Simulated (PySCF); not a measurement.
Gas-phase reaction: 4 AlCl + 4 OH ⇌ 2 AlCl2OH + Al2O2 + H2

Energies from PySCF (xtb for GFN2), thermal terms from the rigid-rotor harmonic-oscillator model, ideal gas at 1 bar. S°(298 K) at PBE0/def2-TZVP differs from the NASA 1993 table for Al2O2 (-11 J/mol/K); whether the harmonic model or the table's entry is off was not settled. † marks an energy on the PBE0/def2-TZVP geometry and frequencies; other levels use their own. CCSD(T) freezes the core. Open shells (unrestricted): OH (multiplicity 2, electronic degeneracy 4); the rest are closed-shell singlets. GFN2 has no spin-polarisation term. Spin-orbit splitting is ignored; it lowers the true energy and changes the entropy of OH. AlCl2OH: computed as isolated molecules; such fragments, hydroxides, amides, oligomers or adducts are transient or little studied in the gas. CCSD(T) isn't extrapolated to the basis-set limit; its ΔH°(298 K) is -1626.6 kJ in def2-SVP and -1716.7 kJ in def2-TZVPP. The harmonic model lacks anharmonicity and excited electronic states, which grow with temperature; levels with a mode under 35 cm⁻¹ are left out. Strong static correlation: Al2O2. Warning, large T1 diagnostic: Al2O2 (CCSD(T)/def2-SVP†). Warning, point group unlike the PBE0 one: AlCl2OH (GFN2-xTB).

ΔH° and ΔS° at 298 K: CCSD(T)/def2-SVP† -1627 kJ, -601 J/K; GFN2-xTB -2593 kJ, -587 J/K; M06-2X/def2-TZVP† -1714 kJ, -601 J/K; PBE/def2-TZVP† -1734 kJ, -601 J/K.

Q: With the heat capacities included, give log10 K (1 bar) at 500, 1200, 1400, 1800, 2000 K from CCSD(T)/def2-SVP†, GFN2-xTB, M06-2X/def2-TZVP†, PBE/def2-TZVP†.

A: 
| T (K) | CCSD(T)/def2-SVP† | GFN2-xTB | M06-2X/def2-TZVP† | PBE/def2-TZVP† |
|---|---|---|---|---|
| 500 | 138.5 | 240.3 | 147.7 | 149.8 |
| 1200 | 40.0 | 83.0 | 43.8 | 44.6 |
| 1400 | 30.0 | 67.1 | 33.3 | 34.0 |
| 1800 | 16.9 | 45.9 | 19.4 | 20.0 |
| 2000 | 12.3 | 38.6 | 14.6 | 15.1 |
